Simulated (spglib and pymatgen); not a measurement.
The cell below is in an arbitrary setting: basis, origin, orientation and order of atoms are not standard.

```xyz
8
Lattice="-5.9236 -3.2635 4.2768 -0.3020 -6.3524 -5.7542 3.7722 -4.4407 -4.0596" Properties=species:S:1:pos:R:3 pbc="T T T"
Cd    -1.8039    -6.2760    -0.3442
Cd    -1.0128    -5.2861    -3.3631
Cd    -3.9539    -3.7450     1.9696
Cd     0.2191    -3.9533    -1.0051
Cd    -3.0240    -8.7647    -1.4267
Cd    -1.9309    -1.4223     1.3087
Tm     0.8766    -7.8258    -5.0404
Tm    -4.9134    -6.2249     0.2507
```

Question: What is the symmetry of this crystal? Give space group, standard cell and sites.

Answer: Orthorhombic, point group mmm, Pearson symbol oS16; the primitive cell holds 8 atoms. Sites, in one of the equivalent choices of origin:

Space group Cmcm (No. 63); a = 7.1014 Å, b = 10.6390 Å, c = 4.8089 Å, α = 90.00°, β = 90.00°, γ = 90.00°

```csv
atom,site,symmetry,x,y,z
Tm,4c,m2m,0.0000,0.6319,0.2500
Cd,4c,m2m,0.0000,0.1766,0.2500
Cd,8g,..m,0.2850,0.4043,0.2500
```

The structure is the DFT-relaxed one (GGA, GGA+U or r2SCAN) of Materials Project entry mp-30502. Analysis: spglib and pymatgen, 0.01 Å.
